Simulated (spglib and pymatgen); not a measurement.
**In: one structure**

```cif
data_In4
_chemical_formula_sum 'In4'
_space_group_name_H-M_alt 'P 1'
_space_group_IT_number 1
_cell_length_a 3.36384
_cell_length_b 3.36384
_cell_length_c 10.79971
_cell_angle_alpha 90.000
_cell_angle_beta 90.000
_cell_angle_gamma 120.000
loop_
_space_group_symop_operation_xyz
  'x, y, z'
loop_
_atom_site_label
_atom_site_type_symbol
_atom_site_fract_x
_atom_site_fract_y
_atom_site_fract_z
_atom_site_occupancy
In1 In 0.00000 0.00000 0.00000 1
In2 In 0.00000 0.00000 0.50000 1
In3 In 0.33333 0.66667 0.25000 1
In4 In 0.66667 0.33333 0.75000 1
```

Question: Reduce this cell to its standard setting and name the space group.

Answer: Hexagonal, point group 6/mmm, Pearson symbol hP4; the primitive cell holds 4 atoms. Sites, in one of the equivalent choices of origin:

Space group P6₃/mmc (No. 194); a = b = 3.364 Å, c = 10.800 Å, α = β = 90.00°, γ = 120.00°

```tsv
atom	site	symmetry	x	y	z
In	2a	-3m.	0.0000	0.0000	0.0000
In	2c	-6m2	0.3333	0.6667	0.2500
```

The structure is the DFT-relaxed one (GGA, GGA+U or r2SCAN) of Materials Project entry mp-1184511. (spglib and pymatgen; tolerance 0.01 Å.)
